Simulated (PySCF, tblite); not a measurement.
Two rigid molecules brought together: CH3Cl ··· CF4 (SMILES CCl and FC(F)(F)F). Monomers: optimised at B3LYP-D3(BJ) (def2-TZVP), held rigid. Orientation: lowest of the rigid-body minima from ten starts at GFN2-xTB. R is the distance of the centres of mass, along which the second monomer moves. The table gives interaction energies.

```csv
R / Å,A,B,C
2.97,7.42,9.60,1.46
3.21,1.75,3.11,-1.02
3.35,0.24,1.29,-1.51
3.57,-0.73,-0.12,-1.71
3.76,-0.88,-0.58,-1.61
3.99,-0.72,-0.71,-1.40
4.26,-0.44,-0.64,-1.12
4.59,-0.21,-0.47,-0.83
5.08,-0.07,-0.25,-0.50
5.78,-0.02,-0.10,-0.25
6.78,-0.01,-0.04,-0.09
8.10,0.00,-0.02,-0.03
```

Energies in kcal/mol.

Task: Which curve belongs to which method? The methods are GFN2-xTB in tblite; restricted Hartree-Fock/LANL2DZ, with its core potentials past Ne, no counterpoise correction in PySCF 2.14.0; restricted B3LYP/6-31G*, spherical d, no counterpoise correction (PySCF).

Result: A is RKS-B3LYP/6-31G*; B is RHF/LANL2DZ; C is GFN2-xTB.
